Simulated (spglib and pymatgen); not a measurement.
Sm₂CdAu₂: one structure

Space group P4/mbm (No. 127); a = b = 8.0222 Å, c = 3.7981 Å, α = β = γ = 90.00°

| atom | site | symmetry | x | y | z |
|---|---|---|---|---|---|
| Sm | 4h | m.2m | 0.1707 | 0.3293 | 0.5000 |
| Cd | 2a | 4/m.. | 0.0000 | 0.0000 | 0.0000 |
| Au | 4g | m.2m | 0.3712 | 0.1288 | 0.0000 |

### Question
Which lines does a powder of this crystal give with Co Kα radiation (λ = 1.79026 Å)?

### Answer
Simulated powder pattern, Co Kα, λ = 1.79026 Å (kinematic, ideal powder, no thermal factors, no anomalous dispersion; the 30 strongest lines at most, above 1 %, up to 2θ = 90°):

```
2θ (°)  I/Imax (%)    hkl
------  ----------  -----
18.16           13  (110)
27.26          5.8  (001)
28.90          1.9  (210)
36.79          5.1  (220)
37.88           15  (201)
40.15          100  (211)
41.32           39  (310)
47.45          9.5  (320)
50.22          6.6  (311)
53.02          7.3  (400)
54.78          3.6  (410)
55.58          9.1  (321)
56.24           12  (002)
56.51          6.3  (330)
59.87          2.4  (420)
62.25          7.9  (411)
63.85          1.7  (331)
72.14           16  (312)
76.03          8.7  (511)
76.59          5.0  (322)
78.28          4.7  (440)
80.40           15  (521)
80.95          4.7  (402)
82.40          2.3  (412)
83.83          4.4  (332)
84.06          2.7  (600)
84.72          5.3  (441)
85.49          2.6  (610)
86.70          1.8  (422)
87.58          3.1  (531)
```

Coordinates from mp-1205933 of the Materials Project (computed, not measured). Worked out with spglib and pymatgen to 0.01 Å.
